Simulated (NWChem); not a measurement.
C2H6MgS; SMILES [CH3][Mg][S]C

```xyz
10

Mg     0.1532    -0.9795    -0.0025
C     -0.2246    -3.0330     0.0017
H      0.7113    -3.6150     0.0576
H     -0.7531    -3.3570    -0.9109
H     -0.8451    -3.3352     0.8624
S      0.6442     1.2885     0.0007
C     -0.9908     2.1156     0.0000
H     -1.5775     1.8797    -0.8995
H     -0.8053     3.1987     0.0055
H     -1.5829     1.8715     0.8937
```
Atoms are numbered in this order, from 1.

All runs: NWChem. All runs use the structure optimised with PBE0/def2-SVP. Total energies compare along this basis series because the functional is fixed.

```csv
level,basis functions,energy (Ha),highest occupied level (eV),orbital gap (eV),dipole (D),relative time
B3LYP/pcseg-1,86,-678.1190,-6.08,4.95,1.91,3
B3LYP/aug-pcseg-1,141,-678.1271,-6.12,4.89,1.71,10
B3LYP/pcseg-2,197,-678.2275,-6.10,4.92,1.76,10
B3LYP/STO-3G,34,-670.2711,-1.62,6.74,1.09,1
B3LYP/def2-SVP,94,-677.9074,-5.95,4.97,1.59,3
```

Relative times are rough (shared machine, one core).
